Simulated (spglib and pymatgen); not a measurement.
Simulated powder pattern, Fe Kα, λ = 1.93735 Å (kinematic, ideal powder, no thermal factors, no anomalous dispersion; the 14 strongest lines at most, above 1 %, up to 2θ = 90°):

```json
[
 {"2θ (°)": "39.72", "I/Imax (%)": "7.7"},
 {"2θ (°)": "42.12", "I/Imax (%)": "100"},
 {"2θ (°)": "42.62", "I/Imax (%)": "62"},
 {"2θ (°)": "44.59", "I/Imax (%)": "21"},
 {"2θ (°)": "45.72", "I/Imax (%)": "30"},
 {"2θ (°)": "50.95", "I/Imax (%)": "48"},
 {"2θ (°)": "51.17", "I/Imax (%)": "14"},
 {"2θ (°)": "55.38", "I/Imax (%)": "22"},
 {"2θ (°)": "55.83", "I/Imax (%)": "15"},
 {"2θ (°)": "70.84", "I/Imax (%)": "17"},
 {"2θ (°)": "75.10", "I/Imax (%)": "9.1"},
 {"2θ (°)": "81.72", "I/Imax (%)": "17"},
 {"2θ (°)": "82.75", "I/Imax (%)": "14"},
 {"2θ (°)": "89.89", "I/Imax (%)": "15"}
]
```

**Question.** Which structure gives this pattern?
A. La(Sn2Rh)2, Pnma (No. 62), a = 18.7225 Å, b = 4.5928 Å, c = 7.2173 Å, α = β = γ = 90.00°
B. PrNi5Sn, P6₃/mmc (No. 194), a = b = 4.9313 Å, c = 19.7481 Å, α = β = 90.00°, γ = 120.00°
C. ZrSnRh, P-62c (No. 190), a = b = 7.3615 Å, c = 7.2957 Å, α = β = 90.00°, γ = 120.00°
D. Pr(Sn2Rh)2, Pnma (No. 62), a = 18.5983 Å, b = 4.5046 Å, c = 7.2189 Å, α = β = γ = 90.00°

**Answer.** D, Pr(Sn2Rh)2, Pnma (No. 62), a = 18.5983 Å, b = 4.5046 Å, c = 7.2189 Å, α = β = γ = 90.00°

Other candidates: PrNi5Sn, DFT-relaxed, Materials Project mp-1193428; La(Sn2Rh)2, DFT-relaxed, Materials Project mp-1193123; ZrSnRh, DFT-relaxed, Materials Project mp-4667.

Coordinates from mp-1194179 of the Materials Project (computed, not measured). Worked out with spglib and pymatgen to 0.01 Å.
